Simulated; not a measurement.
Output of an unnamed-code run (abridged):

```
WARN dft: RAYON_NUM_THREADS=1 ignored (pool sized by the plan → 1); use --threads N
scf.n_bands auto-derived: 235 (N_el = 384.0; filled up to band 192; 232 by the electrons, moments and atoms)
Pseudopotentials: kind: paw
Pseudopotential: Sb, paw, valence charge 15
Pseudopotential: O, paw, valence charge 6
Crystal: 40 atoms, lattice volume = 550.584 Å³
Basis set: ecut = 420 eV, 10761 PW (Γ), exchange–correlation on 120×120×120 points (8 copies of the dense FFT grid, shifted against one another)
Bands: 235, of which v1, the nominal top of the filled ones, is band 192 counted from 1 (191 counted from 0)
Symmetry: 24 space group operations
Space group: Ia-3 (ITA 206), of the structure as read, at distance tolerance 8.2e-5 Å
k-points: 4 of 27
PAW frozen core: Sb, regenerated for the run's functional, and the local potential with it
PAW frozen core: O, regenerated for the run's functional, and the local potential with it
Initial density: superposition of atomic densities (neutral atoms: chi_scale 0, normalization atom), corrected by the library's trained network
Initial wavefunctions: pseudopotential atomic-orbital guess
Eigensolver: davidson
Functional: x = pbesol(κ = 0.804, μ = 0.12345679012345678), c = pbesol(β = 0.046)
SCF iter   1: F=—  HF=-115962.853660 eV  |F-HF|=—  |Δ(HF+E_count)|=         —  Δρ=1.77e-2  dr2=1.44e0  ethr=1.77e-3  ⟨swp⟩=5.0  Hψ=3524  notcnv=0  defer=10
all-band conjugate gradients solve this SCF's bands
preconditioner: auto → Resta (q_TF=auto, 2.569 Å⁻¹)
SCF iter   2: F=—  HF=-115962.521460 eV  |F-HF|=—  |Δ(HF+E_count)|=   3.32e-1  Δρ=5.88e-3  dr2=1.30e-1  ethr=3.75e-4  ⟨swp⟩=2.5  Hψ=1599  notcnv=0  defer=44
SCF iter   3: F=—  HF=-115962.494222 eV  |F-HF|=—  |Δ(HF+E_count)|=   2.72e-2  Δρ=2.11e-3  dr2=2.12e-2  ethr=3.38e-5  ⟨swp⟩=2.0  Hψ=1200  notcnv=0  defer=44
SCF iter   4: F=—  HF=-115962.493269 eV  |F-HF|=—  |Δ(HF+E_count)|=   9.54e-4  Δρ=3.48e-4  dr2=9.43e-4  ethr=5.52e-6  ⟨swp⟩=3.0  Hψ=1941  notcnv=0  defer=44
SCF iter   5: F=—  HF=-115962.493725 eV  |F-HF|=—  |Δ(HF+E_count)|=   4.56e-4  Δρ=8.72e-5  dr2=5.13e-5  ethr=2.46e-7  ⟨swp⟩=2.0  Hψ=1270  notcnv=0  defer=44
SCF iter   6: F=—  HF=-115962.492819 eV  |F-HF|=—  |Δ(HF+E_count)|=   9.06e-4  Δρ=3.04e-5  dr2=6.07e-6  ethr=1.34e-8  ⟨swp⟩=2.0  Hψ=1636  notcnv=0  defer=44
SCF iter   7: F=—  HF=-115962.492825 eV  |F-HF|=—  |Δ(HF+E_count)|=   5.39e-6  Δρ=6.18e-6  dr2=2.22e-7  ethr=1.58e-9  ⟨swp⟩=3.0  Hψ=1604  notcnv=0  defer=44
SCF iter   8: F=-115962.492825 eV  HF=-115962.492825 eV  |F-HF|=5.41e-9  |Δ(HF+E_count)|=   9.47e-8  Δρ=2.01e-6  dr2=2.30e-8  ethr=2.60e-11  ⟨swp⟩=10.2  Hψ=3916  notcnv=0
SCF 1 converged in 8 iterations: F = -115962.492825 eV  dr2 = 2.30e-8
SCF converged after 8 iterations
Free energy (F): -115962.492825 eV
Harris-Foulkes:  -115962.492825 eV  (|F-HF|=5.41e-9)
Internal energy: -115962.396719 eV  (E = F + TS)
E sigma→0 (E₀):  -115962.444772 eV
Entropy (-TS):   -0.096105 eV (-2.403 meV/atom)
Fermi energy:    12.632577 eV
--- Per-component energies (eV) ---
  E_band       = -1950.835625
  E_kinetic    = 7603.284771
  E_local      = -30599.438460  (includes V_loc(G=0)·N_el)
  E_nonlocal   = 6977.122856
  E_hartree    = 13296.089866
  E_xc         = -3992.388949
  E_vxc        = -3844.854529  (∫ρ·V_xc dr)
  E_paw        = -75605.889499  (= ΣΔE_a)
  E_vpaw       = -8679.187904  (= ΣTr[D̂ρ^β])
  E_aug_tail   = 0.057051  (compensation charges beyond the density's cutoff)
  E_ewald      = -33647.390977
  E_core_change = 6.156622  (= ΣΔE_core)
  E_smearing   = -0.096105  (= −TS)
  E_closure    = -0.000000  (closes the sum)
  Σ components = -115962.492825   (vs F -115962.492825, Δ=0.00e0)
--- Forces (eV/Å), atoms counted from 1 ---
  atom   1  Sb     0.00000000    -0.00000000     0.00000000
  atom   2  Sb     0.00000000    -0.00000000    -0.00000000
  atom   3  Sb     0.00000000    -0.00000000     0.00000000
  atom   4  Sb     0.00000000    -0.00000000    -0.00000000
  atom   5  Sb     0.43532290     0.00000000     0.00000000
  atom   6  Sb    -0.43532290    -0.00000000     0.00000000
   [... 29 lines left out ...]
  atom  36  O     -0.30595525    -0.49955026     0.40312582
  atom  37  O     -0.40312582     0.30595525    -0.49955026
  atom  38  O      0.40312582     0.30595525     0.49955026
  atom  39  O     -0.40312582    -0.30595525     0.49955026
  atom  40  O      0.40312582    -0.30595525    -0.49955026
  max |Σ_I F_I| component: 5.55e-16 eV/Å
--- Stress (GPa, compression-positive) ---
       24.277219       0.000000       0.000000
        0.000000      24.277219      -0.000000
        0.000000       0.000000      24.277219
  P = ⅓ Tr σ = 24.2772 GPa (242.772 kbar)
  The stress holds the Pulay correction. Without it, at fixed plane waves, as pw.x and ABINIT print it: P = 23.6732 GPa
--- Band table (eV) ---
  k-point 0: bands = ["-17.5213", "-17.5213", "-17.5213", "-17.4962", "-17.4962", "-17.4890", "-17.4890", "-17.4890", "-17.4756", "-17.4756", "-17.4756", "-17.4708", "-17.4510", "-17.4510", "-17.4510", "-17.4479", "-17.4479", "-17.4466", "-17.4466", [...]
  k-point 1: bands = ["-17.5150", "-17.5118", "-17.5112", "-17.5010", "-17.4981", "-17.4965", "-17.4957", "-17.4918", "-17.4777", "-17.4772", "-17.4751", "-17.4727", "-17.4507", "-17.4506", "-17.4498", "-17.4490", "-17.4479", "-17.4479", "-17.4476", [...]
  k-point 2: bands = ["-17.5083", "-17.5083", "-17.5045", "-17.5028", "-17.5028", "-17.4970", "-17.4970", "-17.4959", "-17.4806", "-17.4754", "-17.4754", "-17.4744", "-17.4498", "-17.4498", "-17.4493", "-17.4493", "-17.4492", "-17.4477", "-17.4477", [...]
  k-point 3: bands = ["-17.5133", "-17.5070", "-17.5065", "-17.5025", "-17.4995", "-17.4967", "-17.4955", "-17.4894", "-17.4828", "-17.4752", "-17.4738", "-17.4730", "-17.4513", "-17.4500", "-17.4496", "-17.4495", "-17.4492", "-17.4470", "-17.4466", [...]
```

The structure:

```xyz
40
Lattice="-5.1632 5.1632 5.1632 5.1632 -5.1632 5.1632 5.1632 5.1632 -5.1632" Properties=species:S:1:pos:R:3 pbc="T T T"
Sb     2.5816     2.5816     2.5816
Sb    -2.5816     2.5816     2.5816
Sb     2.5816     2.5816    -2.5816
Sb     2.5816    -2.5816     2.5816
Sb     4.8173     0.0000     2.5816
Sb     0.3459     0.0000     7.7448
Sb     2.5816     4.8173     0.0000
Sb     7.7448     0.3459     0.0000
Sb     0.0000     2.5816     4.8173
Sb     0.0000     7.7448     0.3459
Sb     0.3459     5.1632     2.5816
Sb     4.8173     5.1632    -2.5816
Sb     2.5816     0.3459     5.1632
Sb    -2.5816     4.8173     5.1632
Sb     5.1632     2.5816     0.3459
Sb     5.1632    -2.5816     4.8173
O      4.0325     1.5789     3.9571
O      6.2940     3.5843     3.9571
O      1.1307     1.5789     6.3694
O     -1.1307     3.5843     6.3694
O      3.9571     4.0325     1.5789
O      3.9571     6.2940     3.5843
O      6.3694     1.1307     1.5789
O      6.3694    -1.1307     3.5843
O      1.5789     3.9571     4.0325
O      3.5843     3.9571     6.2940
O      1.5789     6.3694     1.1307
O      3.5843     6.3694    -1.1307
O      1.1307     3.5843     1.2061
O     -1.1307     1.5789     1.2061
O      4.0325     3.5843    -1.2061
O      6.2940     1.5789    -1.2061
O      1.2061     1.1307     3.5843
O      1.2061    -1.1307     1.5789
O     -1.2061     4.0325     3.5843
O     -1.2061     6.2940     1.5789
O      3.5843     1.2061     1.1307
O      1.5789     1.2061    -1.1307
O      3.5843    -1.2061     4.0325
O      1.5789    -1.2061     6.2940
```

Question: Write an input that gives this output.

Answer: Other spellings and defaults could give the same log, and not every line can be read from it. The input that was run (DFT, PBEsol, plane waves, default PAW files made with PBE):

Input for a build of the unnamed code from before 0.2:
```yaml
# Sb2O3
crystal:
  lattice:
    - [-5.163227, 5.163227, 5.163227]
    - [5.163227, -5.163227, 5.163227]
    - [5.163227, 5.163227, -5.163227]
  atoms:
    - { symbol: Sb, position: [0.500000, 0.500000, 0.500000] }
    - { symbol: Sb, position: [0.500000, 0.000000, 0.000000] }
    - { symbol: Sb, position: [0.000000, 0.000000, 0.500000] }
    - { symbol: Sb, position: [0.000000, 0.500000, 0.000000] }
    - { symbol: Sb, position: [0.250000, 0.716500, 0.466500] }
    - { symbol: Sb, position: [0.750000, 0.783500, 0.033500] }
    - { symbol: Sb, position: [0.466500, 0.250000, 0.716500] }
    - { symbol: Sb, position: [0.033500, 0.750000, 0.783500] }
    - { symbol: Sb, position: [0.716500, 0.466500, 0.250000] }
    - { symbol: Sb, position: [0.783500, 0.033500, 0.750000] }
    - { symbol: Sb, position: [0.750000, 0.283500, 0.533500] }
    - { symbol: Sb, position: [0.250000, 0.216500, 0.966500] }
    - { symbol: Sb, position: [0.533500, 0.750000, 0.283500] }
    - { symbol: Sb, position: [0.966500, 0.250000, 0.216500] }
    - { symbol: Sb, position: [0.283500, 0.533500, 0.750000] }
    - { symbol: Sb, position: [0.216500, 0.966500, 0.250000] }
    - { symbol: O, position: [0.536100, 0.773700, 0.543400] }
    - { symbol: O, position: [0.730300, 0.992700, 0.956600] }
    - { symbol: O, position: [0.769700, 0.726300, 0.262400] }
    - { symbol: O, position: [0.963900, 0.507300, 0.237600] }
    - { symbol: O, position: [0.543400, 0.536100, 0.773700] }
    - { symbol: O, position: [0.956600, 0.730300, 0.992700] }
    - { symbol: O, position: [0.262400, 0.769700, 0.726300] }
    - { symbol: O, position: [0.237600, 0.963900, 0.507300] }
    - { symbol: O, position: [0.773700, 0.543400, 0.536100] }
    - { symbol: O, position: [0.992700, 0.956600, 0.730300] }
    - { symbol: O, position: [0.726300, 0.262400, 0.769700] }
    - { symbol: O, position: [0.507300, 0.237600, 0.963900] }
    - { symbol: O, position: [0.463900, 0.226300, 0.456600] }
    - { symbol: O, position: [0.269700, 0.007300, 0.043400] }
    - { symbol: O, position: [0.230300, 0.273700, 0.737600] }
    - { symbol: O, position: [0.036100, 0.492700, 0.762400] }
    - { symbol: O, position: [0.456600, 0.463900, 0.226300] }
    - { symbol: O, position: [0.043400, 0.269700, 0.007300] }
    - { symbol: O, position: [0.737600, 0.230300, 0.273700] }
    - { symbol: O, position: [0.762400, 0.036100, 0.492700] }
    - { symbol: O, position: [0.226300, 0.456600, 0.463900] }
    - { symbol: O, position: [0.007300, 0.043400, 0.269700] }
    - { symbol: O, position: [0.273700, 0.737600, 0.230300] }
    - { symbol: O, position: [0.492700, 0.762400, 0.036100] }
basis:
  ecutwfc: 420.0
kpoints:
  mp_grid: { grid: [3, 3, 3] }
hamiltonian:
  xc: pbesol
  pseudopotentials: { kind: paw }
scf:
  occupations: { method: fermi_dirac, width: 0.136 }
output:
  forces: true
  eigenvalues: true
  stress: true
```

The starting cell was generated: these elements placed on a structure prototype, without a prior relaxation; it need not be a known phase or ordering of this composition. Its lattice was rescaled by a random factor within 2.5 % of one. Spin-orbit coupling is off. With a pressure of about 24 GPa the cell is away from its equilibrium volume at this level. The unnamed code's pressure includes its estimate of the finite-basis (Pulay) stress. Without the estimate this run gives 23.67 GPa.

The unnamed code is an electronic-structure program.
